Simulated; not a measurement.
# AlSi2 (built on the sites of a database entry of ScSi2): a soft mode frozen in, part 2 of 2

Which phase does AlSi2 (built on the sites of a database entry of ScSi2) fall into along its unstable mode, and how much energy does it gain?

DFT RPBE, scalar-relativistic, plane waves, PAW.

So far, highest frequency on the path or at a solved wavevector (cm⁻¹): step 2 (the dispersion) 374. Also lowest frequency on the path (cm⁻¹): step 2 -142.

The structure was built from a prototype and need not be the compound's stable phase.

## Step 6: Relaxing from the distorted cell

Starting from the lowest point found, all atoms and the cell are let go, so that strain and other modes of the same symmetry can join in.

Contents of input.yaml:

```yaml
crystal:
  lattice:
    - [4.4636803247, 0.0, 0.0]
    - [2.2318401624, 3.8656605556, 0.0]
    - [0.0, 0.0, 5.3579618048]
  atoms:
    - { symbol: Al, position: [0.0, 0.0, 0.0] }
    - { symbol: Al, position: [0.0, 0.0, 0.5] }
    - { symbol: Si, position: [0.6666666667, 0.6666666667, 0.2649310508] }
    - { symbol: Si, position: [0.6666666667, 0.6666666667, 0.7350689492] }
    - { symbol: Si, position: [0.3333333333, 0.3333333333, 0.2350689492] }
    - { symbol: Si, position: [0.3333333333, 0.3333333333, 0.7649310508] }
kpoints:
  mp_grid: { grid: [9, 9, 6] }
hamiltonian:
  xc: rpbe
scf:
  occupations: { method: methfessel_paxton, width: 0.15 }
output:
  forces: true
  stress: true
  eigenvalues: true
relax:
  adjacent_minimum: "off"
  f_tol: 0.002
  max_steps: 120
  cell: { stress_tol: 0.03 }
```

Run with:

```bash
dft run input.yaml --threads 4 --pin off --max-ram 7168MiB --backend cpu --events-out ev --progress --plain --runs-dir out
```

Numbers of over 12 decimals in the logs are rounded to 6 here.

The program printed:

```text
[...]
Crystal: 6 atoms, lattice volume = 92.452 Å³
Basis set: ecut = 420 eV, 1847 PW (Γ), exchange–correlation on 60×60×72 points (8 copies of the dense FFT grid, shifted against one another)
Bands: 17, of which v1, the nominal top of the filled ones, is band 11 counted from 1 (10 counted from 0)
Symmetry: 24 space group operations
[...]
k-points: 48 of 486
[...]
SCF iter   1: F=—  HF=-3634.735035 eV  |F-HF|=—  |Δ(HF+E_count)|=         —  Δρ=3.30e-3  dr2=1.18e-2  ethr=1.77e-3  ⟨swp⟩=6.7  Hψ=5059  notcnv=0
[...]
SCF iter   5: F=-3634.732683 eV  HF=-3634.732683 eV  |F-HF|=1.23e-8  |Δ(HF+E_count)|=   4.41e-7  S|Δr|=    0.00e0  Δρ=8.18e-6  dr2=5.41e-8  ethr=4.55e-10  ⟨swp⟩=7.5  Hψ=4525  notcnv=0
SCF 1 converged in 5 iterations: F = -3634.732683 eV  dr2 = 5.41e-8
[...]
relax step   1: F+E_penalty+E_count = -3634.73268324 eV  Δ(F+E_penalty+E_count) = +0.000e0 eV  max|allowed force component| = 1.554e-3 eV/Å  Δτ_max = 0.0000 Å  P = +0.608 GPa  Ω = 92.452 Å³  (5 SCF iters, dr2 threshold 1.00e-7 eV, accepted)
Crystal: 6 atoms, lattice volume = 93.165 Å³
Basis set: ecut = 420 eV, 1837 PW (Γ), exchange–correlation on 60×60×72 points (8 copies of the dense FFT grid, shifted against one another)
[...]
iter 1 solved again at ethr=8.40e-6 eV; its pass at ethr=3.10e-3 eV (dr2=1.85e-3 eV) is discarded
[...]
SCF iter   5: F=-3634.747542 eV  HF=-3634.747542 eV  |F-HF|=8.37e-11  |Δ(HF+E_count)|=   1.04e-9  S|Δr|=    0.00e0  Δρ=1.16e-6  dr2=9.88e-10  ethr=2.09e-10  ⟨swp⟩=2.0  Hψ=2364  notcnv=0
SCF 2 converged in 5 iterations: F = -3634.747542 eV  dr2 = 9.88e-10
relax step   2: F+E_penalty+E_count = -3634.74754151 eV  Δ(F+E_penalty+E_count) = -1.486e-2 eV  max|allowed force component| = 1.065e-1 eV/Å  Δτ_max = 0.0098 Å  P = +0.040 GPa  Ω = 93.165 Å³  energy of the carried Pulay correction = -1.693e-4 eV  (5 SCF iters, dr2 threshold 6.00e-7 eV, accepted)
Crystal: 6 atoms, lattice volume = 93.504 Å³
Basis set: ecut = 420 eV, 1849 PW (Γ), exchange–correlation on 60×60×72 points (8 copies of the dense FFT grid, shifted against one another)
[...]
SCF iter   4: F=-3634.752003 eV  HF=-3634.752003 eV  |F-HF|=3.03e-8  |Δ(HF+E_count)|=   2.86e-8  S|Δr|=    0.00e0  Δρ=8.00e-6  dr2=6.70e-8  ethr=2.73e-9  ⟨swp⟩=6.0  Hψ=4100  notcnv=0
SCF 3 converged in 4 iterations: F = -3634.752003 eV  dr2 = 6.70e-8
relax step   3: F+E_penalty+E_count = -3634.75200334 eV  Δ(F+E_penalty+E_count) = -4.462e-3 eV  max|allowed force component| = 1.176e-1 eV/Å  Δτ_max = 0.0108 Å  P = -0.083 GPa  Ω = 93.504 Å³  energy of the carried Pulay correction = -2.474e-4 eV  (4 SCF iters, dr2 threshold 6.00e-7 eV, accepted)
[... from here on, the SCF cycles and remarks between the steps are left out ...]
relax step   4: F+E_penalty+E_count = -3634.75205027 eV  Δ(F+E_penalty+E_count) = -4.693e-5 eV  max|allowed force component| = 2.064e-1 eV/Å  Δτ_max = 0.0889 Å  P = +0.137 GPa  Ω = 95.349 Å³  energy of the carried Pulay correction = -6.714e-4 eV  (5 SCF iters, dr2 threshold 6.00e-7 eV, accepted)
relax step   5: F+E_penalty+E_count = -3634.75885085 eV  Δ(F+E_penalty+E_count) = -6.801e-3 eV  max|allowed force component| = 3.494e-2 eV/Å  Δτ_max = 0.0132 Å  P = +0.740 GPa  Ω = 94.359 Å³  energy of the carried Pulay correction = -4.667e-4 eV  (4 SCF iters, dr2 threshold 6.00e-7 eV, accepted)
relax step   6: F+E_penalty+E_count = -3634.75839286 eV  Δ(F+E_penalty+E_count) = +4.580e-4 eV  max|allowed force component| = 4.410e-2 eV/Å  Δτ_max = 0.0245 Å  P = -0.396 GPa  Ω = 95.102 Å³  energy of the carried Pulay correction = -6.118e-4 eV  (5 SCF iters, dr2 threshold 6.00e-7 eV, rejected (line search))
relax step   7: F+E_penalty+E_count = -3634.76116333 eV  Δ(F+E_penalty+E_count) = -2.312e-3 eV  max|allowed force component| = 1.003e-2 eV/Å  Δτ_max = 0.0071 Å  P = -0.117 GPa  Ω = 95.134 Å³  energy of the carried Pulay correction = -6.279e-4 eV  (7 SCF iters, accepted)
relax step   8: F+E_penalty+E_count = -3634.76125230 eV  Δ(F+E_penalty+E_count) = -8.896e-5 eV  max|allowed force component| = 4.466e-4 eV/Å  Δτ_max = 0.0011 Å  P = +0.012 GPa  Ω = 95.011 Å³  energy of the carried Pulay correction = -6.021e-4 eV  (3 SCF iters, dr2 threshold 4.19e-8 eV, accepted)
relax step   9: F+E_penalty+E_count = -3634.76244158 eV  Δ(F+E_penalty+E_count) = -1.189e-3 eV  max|allowed force component| = 8.232e-4 eV/Å  Δτ_max = 0.0000 Å  P = +0.029 GPa  Ω = 95.011 Å³  stress off target by 5.33e-2 GPa  SCF on the basis re-selected at this cell (its energy is not comparable with the rows above)  (5 SCF iters)
relax step  10: F+E_penalty+E_count = -3634.76244165 eV  Δ(F+E_penalty+E_count) = -6.966e-8 eV  max|allowed force component| = 2.547e-4 eV/Å  Δτ_max = 0.0007 Å  P = +0.005 GPa  Ω = 95.055 Å³  energy of the carried Pulay correction = -9.162e-6 eV  (3 SCF iters, dr2 threshold 7.09e-9 eV, accepted)
[...]
SCF iter   4: F=-3634.762452 eV  HF=-3634.762452 eV  |F-HF|=1.36e-12  |Δ(HF+E_count)|=  8.64e-12  S|Δr|=    0.00e0  Δρ=5.80e-8  dr2=3.21e-12  ethr=1.00e-12  ⟨swp⟩=4.8  Hψ=4346  notcnv=0
SCF 11 converged in 4 iterations: F = -3634.762452 eV  dr2 = 3.21e-12
relax step  11: F+E_penalty+E_count = -3634.76245206 eV  Δ(F+E_penalty+E_count) = -1.040e-5 eV  max|allowed force component| = 2.408e-4 eV/Å  Δτ_max = 0.0000 Å  P = +0.006 GPa  Ω = 95.055 Å³  stress off target by 8.75e-3 GPa  SCF on the basis re-selected at this cell (its energy is not comparable with the rows above)  (4 SCF iters)
[...]
SCF converged after 4 iterations
[...]
Free energy (F): -3634.762452 eV
[...]
Internal energy: -3634.763479 eV  (E = F + TS)
E sigma→0 (E₀):  -3634.762709 eV
Entropy (-TS):   0.001027 eV (0.171 meV/atom)
Fermi energy:    9.291671 eV
[...]
--- Forces (eV/Å), atoms counted from 1 ---
  atom   1  Al    -0.00000000     0.00000000     0.00000000
  atom   2  Al     0.00000000    -0.00000000     0.00000000
  atom   3  Si     0.00000000     0.00000000     0.00024081
  atom   4  Si     0.00000000     0.00000000    -0.00024081
  atom   5  Si    -0.00000000    -0.00000000    -0.00024081
  atom   6  Si    -0.00000000    -0.00000000     0.00024081
  max |Σ_I F_I| component: 5.55e-17 eV/Å
--- Stress (GPa, compression-positive) ---
        0.008746       0.000000       0.000000
        0.000000       0.008746       0.000000
        0.000000       0.000000      -0.000958
  P = ⅓ Tr σ = 0.0055 GPa (0.055 kbar)
--- Band table (eV; the first three rows and the last of 48) ---
  k-point 0: bands = [... 7 lower, 6.4886, 7.1942, 8.1791, 8.1791, 8.9304, 9.5438, 10.1981, 10.1981, ... 2 higher]
  k-point 1: bands = [... 7 lower, 6.5847, 7.1315, 7.8359, 7.8359, 8.1357, 9.4495, 9.4495, 10.2622, ... 2 higher]
  k-point 2: bands = [... 7 lower, 6.7174, 6.7174, 7.3417, 7.3417, 8.0297, 8.4658, 8.4658, 8.9417, ... 2 higher]
  k-point 47: bands = [... 7 lower, 7.9140, 9.6769, 9.6769, 10.0231, 10.0231, 10.2118, 10.2118, 10.8622, ... 2 higher]
--- Relaxed structure (9 steps of the walk, 8 accepted, 2 SCFs on fresh bases) ---
  F+E_penalty+E_count = -3634.76245206 eV   max|allowed force component| = 2.408e-4 eV/Å   (the final SCF, on the basis selected at the relaxed cell)
  cell:  # Å, volume = 95.0553 Å³
    - [4.411274, -2.8528720349316054e-11, 0.0]
    - [2.205637, 3.820276, 0.0]
    - [0.0, 0.0, 5.640497]
  atoms:
    - { symbol: Al, position: [0, 0, -1.0792185157813381e-19] }
    - { symbol: Al, position: [0, 0, 0.5] }
    - { symbol: Si, position: [0.666667, 0.666667, 0.281931] }
    - { symbol: Si, position: [0.666667, 0.666667, 0.718069] }
    - { symbol: Si, position: [0.333333, 0.333333, 0.218069] }
    - { symbol: Si, position: [0.333333, 0.333333, 0.781931] }
```

Run time: 17 s. Hardware: 4 threads of Arm Neoverse V1, shared host; peak memory 0.43 GiB.

Relaxation path:

| step | energy less that of the first step (eV) | largest force component (eV/Å) | pressure (GPa) | volume (Å³) |
| --- | --- | --- | --- | --- |
| 1 | 0.0000 | 0.0016 | 0.61 | 92.45 |
| 2 | -0.0149 | 0.1065 | 0.04 | 93.16 |
| 3 | -0.0193 | 0.1176 | -0.08 | 93.50 |
| 4 | -0.0194 | 0.2064 | 0.14 | 95.35 |
| 5 | -0.0262 | 0.0349 | 0.74 | 94.36 |
| 6 | -0.0257 | 0.0441 | -0.40 | 95.10 |
| 7 | -0.0285 | 0.0100 | -0.12 | 95.13 |
| 8 | -0.0286 | 0.0004 | 0.01 | 95.01 |
| 9* | -0.0298 | 0.0008 | 0.03 | 95.01 |
| 10 | -0.0298 | 0.0003 | 0.01 | 95.06 |
| 11* | -0.0298 | 0.0002 | 0.01 | 95.06 |

Relaxation steps marked * repeat the geometry before them on a plane-wave basis chosen anew for their cell, so energy and pressure can jump there. Relaxation step 6 was tried and not accepted.

The run keeps the 24 symmetry operations that it works with, so distortions that break them were not tested.

| conventional cell, symmetrised | before | after | change |
| --- | --- | --- | --- |
| a (Å) | 4.464 | 4.411 | -1.2 % |
| b (Å) | 4.464 | 4.411 | -1.2 % |
| c (Å) | 5.358 | 5.640 | +5.3 % |
| volume (Å³/atom) | 15.41 | 15.84 | +2.8 % |

The atoms that moved most (Å, as changes of fractional coordinates times the final cell):

| atom | dx | dy | dz | length |
| --- | --- | --- | --- | --- |
| Si4 | 0.000 | 0.000 | -0.096 | 0.096 |
| Si6 | 0.000 | 0.000 | 0.096 | 0.096 |
| Si3 | 0.000 | 0.000 | 0.096 | 0.096 |
| Si5 | 0.000 | 0.000 | -0.096 | 0.096 |

The relaxed structure:

```cif
data_structure
_symmetry_space_group_name_H-M 'P 1'
_symmetry_Int_Tables_number 1
_cell_length_a 4.4113
_cell_length_b 4.4113
_cell_length_c 5.6405
_cell_angle_alpha 90.000
_cell_angle_beta 90.000
_cell_angle_gamma 60.000
_cell_volume 95.06
loop_
_atom_site_label
_atom_site_type_symbol
_atom_site_fract_x
_atom_site_fract_y
_atom_site_fract_z
_atom_site_occupancy
Al1 Al 0.00000 0.00000 0.00000 1
Al2 Al 0.00000 0.00000 0.50000 1
Si3 Si 0.66667 0.66667 0.28193 1
Si4 Si 0.66667 0.66667 0.71807 1
Si5 Si 0.33333 0.33333 0.21807 1
Si6 Si 0.33333 0.33333 0.78193 1
```

This step gave:

| Quantity | Value |
| --- | --- |
| pressure | 0.005511 GPa |
| volume per atom | 15.84 Å³ |

The distorted start has space group P6_3/mmc; the relaxation ends in P6_3/mmc.

## Step 7: The new phase in its own primitive cell

The relaxed structure is symmetrised, reduced to its primitive cell and relaxed tightly, as its phonons need.

input.yaml, the sections that differ from step 6:

```yaml
crystal:
  lattice:
    - [4.4112742483, 0.0, 0.0]
    - [-2.2056371241, 3.8202755621, 0.0]
    - [0.0, 0.0, 5.6404970382]
  atoms:
    - { symbol: Al, position: [0.0, 0.0, 0.75] }
    - { symbol: Al, position: [0.0, 0.0, 0.25] }
    - { symbol: Si, position: [0.3333333333, 0.6666666667, 0.0319306663] }
    - { symbol: Si, position: [0.3333333333, 0.6666666667, 0.4680693337] }
    - { symbol: Si, position: [0.6666666667, 0.3333333333, 0.9680693337] }
    - { symbol: Si, position: [0.6666666667, 0.3333333333, 0.5319306663] }
relax:
  adjacent_minimum: "off"
  f_tol: 0.001
  max_steps: 60
  cell: { stress_tol: 0.01 }
# kpoints, hamiltonian, scf, output: as in step 6
```

The program printed:

```text
[...]
Crystal: 6 atoms, lattice volume = 95.055 Å³
Basis set: ecut = 420 eV, 1837 PW (Γ), exchange–correlation on 60×60×80 points (8 copies of the dense FFT grid, shifted against one another)
Bands: 17, of which v1, the nominal top of the filled ones, is band 11 counted from 1 (10 counted from 0)
Symmetry: 24 space group operations
[...]
k-points: 48 of 486
[...]
- [4.411274, -2.886743635849487e-11, 0.0]
    - [-2.205637, 3.820276, 0.0]
    - [0.0, 0.0, 5.6404970382]
  atoms:
    - { symbol: Al, position: [0.0, 0.0, 0.750000] }
    - { symbol: Al, position: [0.0, 0.0, 0.25] }
    - { symbol: Si, position: [0.333333, 0.666667, 0.0319306663] }
    - { symbol: Si, position: [0.333333, 0.666667, 0.4680693337] }
    - { symbol: Si, position: [0.666667, 0.333333, 0.9680693337] }
    - { symbol: Si, position: [0.666667, 0.333333, 0.5319306663] }
[key lines of the parts left out:]
SCF converged after 6 iterations
Free energy (F): -3634.762452 eV
Fermi energy:    9.291672 eV
P = ⅓ Tr σ = 0.0055 GPa (0.055 kbar)
```

The job ended after 3.5 s (4 threads; peak memory 0.41 GiB; 13 s of CPU time).

Little changed from the start: no atom moved by 0.005 Å and no cell edge by 0.1 %.

The largest force component left is 0.24 meV/Å and the pressure is 0.006 GPa, within the tolerances set. The cell now holds 15.84 Å³/atom.

## Step 8: Modes of the new phase, k-mesh 9×9×6

A relaxed structure may still be a saddle point, so its zone-centre modes are computed. No field response is asked, since the mesh shows no gap.

input.yaml, as its differences from that of step 7:

```diff
@@ -19,9 +19,4 @@
 output:
-  forces: true
-  stress: true
   eigenvalues: true
-relax:
-  adjacent_minimum: "off"
-  f_tol: 0.001
-  max_steps: 60
-  cell: { stress_tol: 0.01 }
+phonons:
+  method: dfpt
```

The program printed:

```text
[...]
Crystal: 6 atoms, lattice volume = 95.055 Å³
Basis set: ecut = 420 eV, 1837 PW (Γ), exchange–correlation on 60×60×80 points (8 copies of the dense FFT grid, shifted against one another)
Bands: 17, of which v1, the nominal top of the filled ones, is band 11 counted from 1 (10 counted from 0)
Symmetry: 24 space group operations
k-points: 140 of 486 (irreducible under 2 space group operations, time reversal used)
[...]
SCF iter   1: F=—  HF=-3634.763911 eV  |F-HF|=—  |Δ(HF+E_count)|=         —  Δρ=3.50e-3  dr2=9.98e-3  ethr=1.77e-3  ⟨swp⟩=6.8  Hψ=14938  notcnv=0
[...]
SCF iter   8: F=-3634.762452 eV  HF=-3634.762452 eV  |F-HF|=4.55e-13  |Δ(HF+E_count)|=  2.27e-11  S|Δr|=    0.00e0  Δρ=3.22e-8  dr2=1.22e-12  ethr=1.00e-12  ⟨swp⟩=7.9  Hψ=12243  notcnv=0
SCF 1 converged in 8 iterations: F = -3634.762452 eV  dr2 = 1.22e-12
[...]
DFPT response loops at Γ: preconditioner auto → Kerker (q_TF=auto, 2.138 Å⁻¹) (partly filled bands, converged f_vac=0.000); β = 1.00, the filter's whole step (`scf.mixing.beta` (0.50) is not read by the response loops under this deck's `scf.mixing.preconditioner`; to damp them name `kerker` or `kerker_dos`, under which they read `scf.mixing.beta`, and type it under 1.00, their step now; both keys bind the ground state too); Broyden in place of MSR1
SCF converged after 8 iterations
[...]
Free energy (F): -3634.762452 eV
[...]
Internal energy: -3634.763479 eV  (E = F + TS)
E sigma→0 (E₀):  -3634.762709 eV
Entropy (-TS):   0.001027 eV (0.171 meV/atom)
Fermi energy:    9.291672 eV
Step filling:    the computed levels leave a gap of 0.0000 eV = 0.0 smearing widths at the electron count; against every level under it full and every level over it empty, smearing changes F+E_penalty+E_count by -1.415 meV and its σ→0 estimate by -1.671 meV
[...]
--- Band table (eV; the first three rows and the last of 140) ---
  k-point 0: bands = [... 7 lower, 6.4886, 7.1942, 8.1791, 8.1791, 8.9304, 9.5438, 10.1981, 10.1981, ... 2 higher]
  k-point 1: bands = [... 7 lower, 6.5847, 7.1315, 7.8359, 7.8359, 8.1357, 9.4495, 9.4495, 10.2622, ... 2 higher]
  k-point 2: bands = [... 7 lower, 6.7174, 6.7174, 7.3417, 7.3417, 8.0297, 8.4658, 8.4658, 8.9417, ... 2 higher]
  k-point 139: bands = [... 7 lower, 7.2042, 8.3859, 8.3859, 8.8248, 8.8248, 10.5561, 10.5561, 11.7421, ... 2 higher]
--- Phonons (Γ-DFPT): 4 representative perturbations + reference, on 140 of 486 k-points (Σ response iterations 12) ---
  k mesh reduced under 2 symmetry operations, with k and −k counted as one. Each operation leaves every solved perturbation unchanged. A smaller set is not used because it would not reduce the number of displacements times k-points to solve
  ASR residual: 1.747e-5 → 0.000e0 eV/Å²; symmetrization residual: 1.002e-6 eV/Å²
  ASR residual per site (eV/Å²): 1.75e-5 1.75e-5 9.88e-6 9.88e-6 9.88e-6 9.88e-6
  Γ frequencies (cm⁻¹): 0.00 0.00 0.00 69.34 115.81 115.81 145.94 145.94 173.21 218.57 218.57 275.49 275.49 277.69 277.69 278.34 296.28 335.12
  non-analytic LO–TO correction: not included (Born effective charges unavailable; polar crystals: no LO–TO splitting at Γ)
```

The job ended after 26 s (4 threads; peak memory 1.1 GiB).

Numbers from this step:

```
sum-rule residual before enforcement                    : 1.75e-5 eV/Å²
highest optical mode at the zone centre (no LO-TO term) : 335.1 cm⁻¹
lowest optical zone-centre mode                         : 69.34 cm⁻¹
```

Patterns of degenerate modes are one choice out of their space. The modes at Γ (shares of kinetic energy by element, %):

| mode | frequency (cm⁻¹) | symmetry | Al % | Si % |
| --- | --- | --- | --- | --- |
| 1 | 0.0 | acoustic | 32 | 68 |
| 2 | 0.0 | acoustic | 32 | 68 |
| 3 | 0.0 | acoustic | 32 | 68 |
| 4 | 69.3 | A2u | 68 | 32 |
| 5 | 115.8 | E2g | 99 | 1 |
| 6 | 115.8 | E2g | 99 | 1 |
| 7 | 145.9 | E2u | 0 | 100 |
| 8 | 145.9 | E2u | 0 | 100 |
| 9 | 173.2 | B1g | 0 | 100 |
| 10 | 218.6 | E1u | 68 | 32 |
| 11 | 218.6 | E1u | 68 | 32 |
| 12 | 275.5 | E1g | 0 | 100 |
| 13 | 275.5 | E1g | 0 | 100 |
| 14 | 277.7 | E2g | 1 | 99 |
| 15 | 277.7 | E2g | 1 | 99 |
| 16 | 278.3 | A1g | 0 | 100 |
| 17 | 296.3 | B1g | 100 | 0 |
| 18 | 335.1 | B2u | 0 | 100 |

Displacements in mode 4 (69.3 cm⁻¹), the largest set to 1:
```
Al1  0.00  0.00  1.00
Al2  0.00  0.00  1.00
Si3  0.00  0.00 -0.48
Si4  0.00  0.00 -0.48
Si5  0.00  0.00 -0.48
Si6  0.00  0.00 -0.48
```

Displacements in mode 18 (335.1 cm⁻¹), the largest set to 1:
```
Al1  0.00  0.00  0.00
Al2  0.00  0.00  0.00
Si3  0.00  0.00 -1.00
Si4  0.00  0.00  1.00
Si5  0.00  0.00 -1.00
Si6  0.00  0.00  1.00
```

Before it was imposed, the acoustic sum rule was missed by 1.7e-5 eV/Å². Small misses are needed for a sound result but don't prove that mesh and cutoff are converged. The lowest optical mode is real, 69.3 cm⁻¹.

## Step 9: What came out

* unstable mode of the parent: q = (0, 0, -0.5), 142i cm⁻¹
* depth at the lowest point sampled: 2.12 meV/atom
* largest atomic shift at that point: 0.08 Å
* space group reached (within 0.01 Å): P6_3/mmc
* energy gained over the parent (first relaxation, on the mesh of the frozen mode): 6.99 meV/atom
* volume per atom, phase reached: 15.8 Å³
* lowest optical zone-centre mode, phase reached: 69.3 cm⁻¹
* highest optical mode at the zone centre (no LO-TO term), phase reached: 335 cm⁻¹

**Reading.** Along this mode the structure falls into P6_3/mmc, 6.99 meV/atom below the parent. At the parent's cell the well is 2.116 meV/atom deep on the steps tried, with its lowest point at a shift of 0.08 Å. Relaxing atoms and cell changes the gain by +4.88 meV/atom against the lowest step (energies at zero smearing). Most of the total comes from this relaxation. The new phase has no imaginary mode at the zone centre of its cell; other wavevectors were not checked. Of the 2 patterns followed to their end from this parent, this one reaches the lowest energy. Each path keeps the symmetry of its pattern, so a lower phase may lie along a pattern not tried. The q mesh stands for a supercell only 8.9 Å across, so branches between the solved wavevectors are rough. With no gap, or one that is small against the smearing, the frequencies hang on the k mesh and the smearing, most of all near Kohn anomalies. The phonon runs are without spin polarisation, although the cell has an odd electron count. The starting cell was built on a prototype and not taken from a measurement, so the phase need not exist.

[Logs are printed without paths, hosts, clocks, repeated set-up lines and the standing remarks that a program may print on its own settings, such as how far it seeks lower states.]

[Hosts, paths, dates, database ids (printed as entryN), source tags and the programs' standing remarks are cut or masked in the printed files.]
